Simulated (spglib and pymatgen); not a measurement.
Space group C2 (No. 5); a = 19.832 Å, b = 5.585 Å, c = 7.442 Å, α = γ = 90.00°, β = 96.43°

```tsv
atom	site	symmetry	x	y	z
Ta	4c	1	0.3701	0.2292	0.3103
Tl	4c	1	0.1832	0.5053	0.2122
Tl	2a	2	0.0000	0.9878	0.0000
Cu	2b	2	0.5000	0.2316	0.5000
Cu	4c	1	0.1255	0.2293	0.6803
S	4c	1	0.2157	0.4781	0.6284
S	4c	1	0.4063	0.4617	0.5599
S	4c	1	0.3365	0.4841	0.0740
S	4c	1	0.0391	0.4958	0.7529
```

Question: Decompose the zone-centre vibrations into irreducible representations and say which are IR or Raman active.

Answer: Point group 2, 16 atoms in the primitive cell, 48 modes. Γ = 23A + 25B. Acoustic: A + 2B. IR active: 22A + 23B. Raman active: 22A + 23B. Silent: none. (Labels as in phonopy's character tables, standard setting.)

The structure is the DFT-relaxed one (GGA, GGA+U or r2SCAN) of Materials Project entry mp-554994. By spglib and pymatgen, symprec 0.01 Å.
